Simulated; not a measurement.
Defect: Li vacancy in Li3PO4 (Pmn2_1), charge state -1. Level of theory: PBE, PAW (plane waves to 420 eV).

Cell of 128 host sites held at the relaxed PBE lattice; the Γ point alone; Fermi-Dirac width 0.01 eV, spin-restricted; finite-size errors left in. Energies are static. The charge state is imposed; whether it is stable for some Fermi level was not computed. Forms of the defect that were not tried may lie lower.

One image of a converged migration path:

```
CELL_PARAMETERS angstrom
     12.30913     0.00000     0.00000
      0.00000    10.55860     0.00000
      0.00000     0.00000     9.80577
ATOMIC_POSITIONS crystal
  Li 0.00028 0.42468 0.75888
  Li 0.99870 0.91824 0.25633
  Li 0.99933 0.92101 0.75557
  Li 0.49952 0.42704 0.25174
  Li 0.49981 0.42448 0.75464
  Li 0.50011 0.92135 0.25425
  Li 0.49976 0.92244 0.75449
  Li 0.24864 0.07747 0.00573
  Li 0.24796 0.07943 0.50329
  Li 0.24914 0.57463 0.00636
  Li 0.24864 0.57697 0.50475
  Li 0.75020 0.07732 0.00625
  Li 0.75092 0.07905 0.50253
  Li 0.74984 0.57389 0.00459
  Li 0.75321 0.57744 0.50347
  Li 0.12394 0.16513 0.25559
  Li 0.12552 0.16435 0.75532
  Li 0.12533 0.65521 0.25263
  Li 0.12852 0.66476 0.75497
  Li 0.62365 0.16320 0.25387
  Li 0.62575 0.16365 0.75366
  Li 0.62945 0.66356 0.25506
  Li 0.62720 0.66411 0.75383
  Li 0.12188 0.33715 0.01224
  Li 0.12146 0.33932 0.50045
  Li 0.12327 0.83489 0.00532
  Li 0.12332 0.83516 0.50446
  Li 0.62242 0.33600 0.00297
  Li 0.62246 0.33780 0.50291
  Li 0.62405 0.83700 0.00450
  Li 0.62435 0.83794 0.50414
  Li 0.37348 0.16465 0.25470
  Li 0.37325 0.16426 0.75370
  Li 0.37337 0.66291 0.25510
  Li 0.37325 0.66410 0.75387
  Li 0.87479 0.16341 0.25535
  Li 0.87370 0.16370 0.75490
  Li 0.88340 0.61845 0.24301
  Li 0.87287 0.66468 0.75413
  Li 0.37611 0.33671 0.00487
  Li 0.37710 0.33845 0.50217
  Li 0.37560 0.83669 0.00398
  Li 0.37568 0.83776 0.50394
  Li 0.87750 0.33637 0.01021
  Li 0.87910 0.33892 0.49994
  Li 0.87564 0.83359 0.00881
  Li 0.87642 0.83447 0.50189
  P  0.25492 0.40900 0.25311
  P  0.25090 0.41193 0.75146
  P  0.24994 0.91122 0.25055
  P  0.25003 0.91362 0.75076
  P  0.74319 0.40532 0.25253
  P  0.74931 0.41176 0.75019
  P  0.74989 0.91235 0.25117
  P  0.74958 0.91325 0.75130
  P  0.99966 0.08601 0.00123
  P  0.99976 0.08661 0.50214
  P  0.00058 0.58586 0.99369
  P  0.00163 0.58983 0.50445
  P  0.49912 0.08727 0.99966
  P  0.49920 0.08775 0.50030
  P  0.50011 0.58918 0.99947
  P  0.50066 0.59009 0.50086
  O  0.39512 0.15609 0.05281
  O  0.39534 0.15756 0.55281
  O  0.39615 0.65779 0.05338
  O  0.39647 0.65912 0.55385
  O  0.89554 0.15464 0.05399
  O  0.89588 0.15606 0.55493
  O  0.89578 0.65260 0.04986
  O  0.89653 0.65803 0.55822
  O  0.36428 0.34610 0.30031
  O  0.35568 0.34319 0.80375
  O  0.35464 0.84267 0.30304
  O  0.35419 0.84407 0.80318
  O  0.83936 0.33014 0.31059
  O  0.85225 0.34204 0.80439
  O  0.85361 0.84512 0.30425
  O  0.85274 0.84405 0.80593
  O  0.10373 0.15483 0.05410
  O  0.10336 0.15650 0.55524
  O  0.10386 0.65478 0.05083
  O  0.10605 0.65818 0.56008
  O  0.60301 0.15644 0.05237
  O  0.60318 0.15737 0.55265
  O  0.60434 0.65736 0.05326
  O  0.60487 0.65880 0.55409
  O  0.15994 0.33206 0.31155
  O  0.14779 0.34244 0.80540
  O  0.14684 0.84075 0.30331
  O  0.14661 0.84456 0.80475
  O  0.63409 0.34336 0.30027
  O  0.64433 0.34319 0.80224
  O  0.64534 0.84311 0.30384
  O  0.64513 0.84400 0.80343
  O  0.24984 0.05130 0.30100
  O  0.25036 0.05368 0.80159
  O  0.25246 0.55001 0.30281
  O  0.25152 0.55206 0.80280
  O  0.74749 0.05322 0.30019
  O  0.74897 0.05345 0.80190
  O  0.74751 0.54629 0.30242
  O  0.74908 0.55183 0.80172
  O  0.99985 0.44483 0.03233
  O  0.00066 0.44982 0.55615
  O  0.99981 0.94561 0.05145
  O  0.99999 0.94647 0.55343
  O  0.49985 0.44864 0.04784
  O  0.50020 0.45018 0.55208
  O  0.49941 0.94704 0.05017
  O  0.49949 0.94795 0.55231
  O  0.25149 0.40786 0.09361
  O  0.25088 0.40948 0.59266
  O  0.24999 0.90859 0.09143
  O  0.24978 0.91084 0.59184
  O  0.74708 0.40548 0.09302
  O  0.74962 0.40948 0.59142
  O  0.74904 0.90925 0.09185
  O  0.75024 0.91040 0.59238
  O  0.99991 0.08768 0.34338
  O  0.99972 0.08932 0.84217
  O  0.00385 0.59802 0.34829
  O  0.00085 0.59850 0.83516
  O  0.49868 0.08848 0.34154
  O  0.49916 0.09036 0.84070
  O  0.50100 0.59411 0.34210
  O  0.50015 0.59375 0.84056
```
Cell charge -1.

Task: Which atoms (counted from 1) feel the largest forces?

Result: 
```tsv
atom	element	Fx	Fy	Fz (eV/Å)
38	Li	-0.10	0.36	0.09
78	O	0.00	-0.07	-0.02
104	O	0.01	-0.01	-0.04
100	O	0.02	-0.03	0.01
52	P	0.03	0.02	0.00
123	O	-0.01	0.03	0.00
76	O	-0.01	-0.02	0.01
22	Li	-0.02	-0.01	0.00
```
